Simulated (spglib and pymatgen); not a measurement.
# Dy2FeCo3 in R-3m

```cif
data_Co9Dy6Fe3
_chemical_formula_sum 'Dy6 Fe3 Co9'
_space_group_name_H-M_alt 'R-3m :H'
_space_group_IT_number 166
_space_group_name_Hall '-R 3 2"'
_cell_length_a 5.19825
_cell_length_b 5.19825
_cell_length_c 11.93071
_cell_angle_alpha 90.000
_cell_angle_beta 90.000
_cell_angle_gamma 120.000
loop_
_atom_site_label
_atom_site_type_symbol
_atom_site_symmetry_multiplicity
_atom_site_Wyckoff_symbol
_atom_site_fract_x
_atom_site_fract_y
_atom_site_fract_z
_atom_site_occupancy
Dy1 Dy 6 c 0.00000 0.00000 0.37257 1
Fe1 Fe 3 a 0.00000 0.00000 0.00000 1
Co1 Co 9 d 0.50000 0.50000 0.50000 1
```

Q: Describe the stacking of atomic layers parallel to (100) and the surface mesh of an ideal cut.

A: Surface mesh 5.198 Å × 11.931 Å, angle 90.0°, area 62.02 Å². The stacking repeats (up to a lateral shift) every 1.501 Å. Layers (atoms within 0.1 Å grouped), per mesh:

```csv
layer,height (Å),atoms,gap to next (Å)
1,0.00,Co2,0.75
2,0.75,Co Dy2 Fe,0.75
```

The structure is the DFT-relaxed one (GGA, GGA+U or r2SCAN) of Materials Project entry mp-1225366. (spglib and pymatgen; tolerance 0.01 Å.)
